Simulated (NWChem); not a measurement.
|  | SMILES | formula | geometry optimised at |
|---|---|---|---|
| A | CC[SiH2]F | C2H7FSi | PBE-D3(BJ)/def2-SVP |
| B | OBS | BH3SO | B3LYP/6-31G* (spherical d) |
| C | [NH2][AlH][CH]=C | C2H6AlN | B3LYP/6-31G* (spherical d) |
| D | [Br][BiH][Br] | BiHBr2 | PBE0/def2-SVP |

Question: Rank by dipole moment, lowest first, as NWChem gives it at PBE/def2-SVP; def2 core potentials past Kr. Flexible species stand in one conformer each, which need not be the lowest.

Answer: C (1.36 D), A (1.73 D), B (2.35 D), D (3.38 D)
